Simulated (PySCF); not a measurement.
Gas-phase reaction: Al2H6 + 6 CH3CO (acetyl) = 2 Al(OH)3 + 4 C2H2 (acetylene) + C4H10 (isobutane)

Energies from PySCF, thermal terms from the rigid-rotor harmonic-oscillator model, ideal gas at 1 bar. † marks an energy on the PBE0/def2-TZVP geometry and frequencies; other levels use their own. MP2 freezes the core. 6-31G* has spherical d functions here. Open shells (unrestricted): CH3CO (acetyl) (multiplicity 2); the rest are closed-shell singlets. B3LYP is the form with VWN-RPA correlation. Al2H6, Al(OH)3: computed as isolated molecules; such fragments, hydroxides, amides, oligomers or adducts are transient or little studied in the gas. MP2 isn't extrapolated to the basis-set limit; its ΔH°(298 K) is -1081.4 kJ in def2-SVP and -1309.0 kJ in def2-TZVPP. The harmonic model lacks anharmonicity and excited electronic states, which grow with temperature; levels with a mode under 35 cm⁻¹ are left out. Internal rotation in CH3CO (acetyl), C4H10 (isobutane) is treated as a harmonic vibration of one conformer, which makes the entropy rough.

```
level               ΔE electronic, kJ  ΔH°(298 K), kJ  ΔS°(298 K), J/K  ΔG°(2500 K), kJ
------------------  -----------------  --------------  ---------------  ---------------
B3LYP/6-31G*                     -859            -815             -179             -475
HF/6-31G*                        -765            -713             -203             -301
MP2/def2-SVP†                   -1133           -1081             -183             -722
MP2/def2-TZVPP†                 -1360           -1309             -183             -949
PBE/def2-SVP                     -854            -801             -177             -450
PBE/def2-TZVP†                   -999            -948             -183             -588
PBE0/def2-SVP†                   -905            -854             -183             -494
r2SCAN/def2-TZVP†               -1055           -1004             -183             -644
LDA/def2-TZVP†                  -1111           -1059             -183             -700
ωB97X-V/def2-TZVP†              -1089           -1037             -183             -678
```
ΔH° is lowest at MP2/def2-TZVPP† and highest at HF/6-31G*. No reference value is set beside these.
